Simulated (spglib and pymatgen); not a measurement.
Simulated powder pattern, Cu Kα, λ = 1.54184 Å (kinematic, ideal powder, no thermal factors, no anomalous dispersion; the 14 strongest lines at most, above 1 %, up to 2θ = 90°):

```
2θ (°)  I/Imax (%)
------  ----------
7.90           100
15.83          5.1
31.59          4.2
32.89          3.0
34.93          6.8
36.94          3.1
39.74          4.5
42.29          1.4
43.38          1.6
45.65          1.3
49.84          2.2
53.61          1.8
53.68          1.7
57.04          1.4
```

Question: To which candidate does the pattern belong?
(A) TiAl, P4/mmm (No. 123), a = b = 2.8108 Å, c = 4.0664 Å, α = β = γ = 90.00°
(B) TiS3, P2₁/m (No. 11), a = 5.0332 Å, b = 3.4165 Å, c = 8.9732 Å, α = γ = 90.00°, β = 96.83°
(C) TiS2, C2/m (No. 12), a = 5.9357 Å, b = 3.4270 Å, c = 11.2459 Å, α = γ = 90.00°, β = 95.54°
(D) TiS2, Fd-3m, origin choice 1 (No. 227), a = b = c = 9.8085 Å, α = β = γ = 90.00°

Answer: C, TiS2, C2/m (No. 12), a = 5.9357 Å, b = 3.4270 Å, c = 11.2459 Å, α = γ = 90.00°, β = 95.54°

Other candidates: TiS2, DFT-relaxed, Materials Project mp-9027; TiS3, DFT-relaxed, Materials Project mp-9920; TiAl, DFT-relaxed, Materials Project mp-1953.

Structure: Materials Project mp-1062030, relaxed with DFT. Analysis: spglib and pymatgen, 0.01 Å.
